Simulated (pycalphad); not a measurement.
# Effect of Cr content in Al-Cr

All values are pycalphad results on the COST 507 light-alloy database (1999) (1 atm), not direct measurements. These are 1990s assessments: newer ones move some temperatures and phases. Amounts are mole fractions of atoms.

```json
[
 {"alloy": "Al-20.93Cr (at.%)", "liquidus (K)": "1424", "first solid": "AL9CR4_H", "solidus (K)": "1298", "phases at 750 K": "AL4CR 0.91, AL9CR4_L 0.09"},
 {"alloy": "Al-27.9Cr (at.%)", "liquidus (K)": "1532", "first solid": "AL8CR5_H", "solidus (K)": "1298", "phases at 750 K": "AL9CR4_L 0.73, AL4CR 0.27"},
 {"alloy": "Al-41.85Cr (at.%)", "liquidus (K)": "___", "first solid": "BCC_A2", "solidus (K)": "___", "phases at 750 K": "___"},
 {"alloy": "Al-55.8Cr (at.%)", "liquidus (K)": "1875", "first solid": "BCC_A2", "solidus (K)": "1598", "phases at 750 K": "ALCR2 0.61, AL8CR5_L 0.39"}
]
```

Problem. Fill in the missing entries.

Solution. 
- Al-41.85Cr (at.%), liquidus (K): 1661
- Al-41.85Cr (at.%), solidus (K): 1597
- Al-41.85Cr (at.%), phases at 750 K: AL8CR5_L 0.88, ALCR2 0.12

Database names, with the compositions (at.%) that they take in these runs: AL9CR4_H: Al 69 Cr 31; AL4CR: Al 80 Cr 20; AL9CR4_L: Al 69 Cr 31; AL8CR5_H: Al 62 Cr 38; AL8CR5_L: Al 62 Cr 38; ALCR2: Cr 67 Al 33. BCC_A2 is bcc.
